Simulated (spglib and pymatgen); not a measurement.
**Cs3HgCl5 in Pnma**

```cif
data_Cl20Cs12Hg4
_chemical_formula_sum 'Cs12 Hg4 Cl20'
_space_group_name_H-M_alt 'Pnma'
_space_group_IT_number 62
_space_group_name_Hall '-P 2ac 2n'
_cell_length_a 8.91171
_cell_length_b 10.88870
_cell_length_c 13.61192
_cell_angle_alpha 90.000
_cell_angle_beta 90.000
_cell_angle_gamma 90.000
loop_
_space_group_symop_operation_xyz
  'x, y, z'
  '-x, -y, -z'
  '-x+1/2, -y, z+1/2'
  'x+1/2, y, -z+1/2'
  'x+1/2, -y+1/2, -z+1/2'
  '-x+1/2, y+1/2, z+1/2'
  '-x, y+1/2, -z'
  'x, -y+1/2, z'
loop_
_atom_site_label
_atom_site_type_symbol
_atom_site_symmetry_multiplicity
_atom_site_Wyckoff_symbol
_atom_site_fract_x
_atom_site_fract_y
_atom_site_fract_z
_atom_site_occupancy
Cs1 Cs 8 d 0.08755 0.02218 0.66614 1
Cs2 Cs 4 c 0.08841 0.25000 0.95105 1
Hg1 Hg 4 c 0.20786 0.25000 0.38343 1
Cl1 Cl 4 c 0.16463 0.75000 0.23859 1
Cl2 Cl 8 d 0.31235 0.04781 0.43139 1
Cl3 Cl 4 c 0.12173 0.25000 0.20818 1
Cl4 Cl 4 c 0.46499 0.25000 0.01196 1
```

Task: How many optical modes are there at Γ, of which symmetry, and which show in IR and Raman spectra?

Result: Point group mmm, 36 atoms in the primitive cell, 108 modes. Γ = 16Ag + 11B1g + 16B2g + 11B3g + 11Au + 16B1u + 11B2u + 16B3u. Acoustic: B1u + B2u + B3u. IR active: 15B1u + 10B2u + 15B3u. Raman active: 16Ag + 11B1g + 16B2g + 11B3g. Silent: 11Au. (Labels as in phonopy's character tables, standard setting.)

Coordinates from mp-27354 of the Materials Project (computed, not measured). (spglib and pymatgen; tolerance 0.01 Å.)
